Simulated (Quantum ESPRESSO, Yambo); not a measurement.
## Ba2NCl: DFT and GW levels

```cif
data_Ba2ClN
_chemical_formula_sum 'N1 Cl1 Ba2'
_space_group_name_H-M_alt 'P 1'
_space_group_IT_number 1
_cell_length_a 7.80232
_cell_length_b 7.80232
_cell_length_c 7.80232
_cell_angle_alpha 29.664
_cell_angle_beta 29.664
_cell_angle_gamma 29.664
loop_
_space_group_symop_operation_xyz
  'x, y, z'
loop_
_atom_site_label
_atom_site_type_symbol
_atom_site_fract_x
_atom_site_fract_y
_atom_site_fract_z
_atom_site_occupancy
N1 N 0.50000 0.50000 0.50000 1
Cl1 Cl 0.00000 0.00000 0.00000 1
Ba1 Ba 0.23179 0.23179 0.23179 1
Ba2 Ba 0.76821 0.76821 0.76821 1
```

Cell and atoms were relaxed with LDA from Materials Project entry mp-1018099, within its symmetry.

Starting point: norm-conserving LDA (Quantum ESPRESSO, 84 Ry, scalar-relativistic). G0W0 in Yambo: 4×4×4 Γ-centred k mesh, 118 bands and a 6 Ry block in the screening, 118 bands in G with the Bruneval-Gonze terminator, plasmon pole fitted at 27.2 eV.

```json
{
  "LDA gap along the band path": "0.74 eV",
  "LDA gap between the mesh's edge points (F → F)": "0.74 eV",
  "G0W0 gap between the same points": "1.63 eV"
}
```

```json
[
 {"k point": "Γ", "band": "VB", "E LDA (eV)": "-0.76", "E QP (eV)": "-1.10", "shift (eV)": "-0.34", "Z": "0.77"},
 {"k point": "Γ", "band": "CB", "E LDA (eV)": "1.81", "E QP (eV)": "2.39", "shift (eV)": "0.58", "Z": "0.83"},
 {"k point": "F", "band": "VB", "E LDA (eV)": "0.00", "E QP (eV)": "-0.35", "shift (eV)": "-0.35", "Z": "0.77"},
 {"k point": "F", "band": "CB", "E LDA (eV)": "0.74", "E QP (eV)": "1.28", "shift (eV)": "0.54", "Z": "0.83"}
]
```

Energies count from the LDA valence-band maximum.

Nearest settings tried, and what they do to the gap: 91 bands in W, 91 bands in G: +22 meV; 5 Ry block (143 vectors against 173): -21 meV; 2×2×2 mesh: -74 meV. So the settings aren't converged at that level.

The structure is a Materials Project entry; no match was found in the copy of COD used, and its stability was not checked.
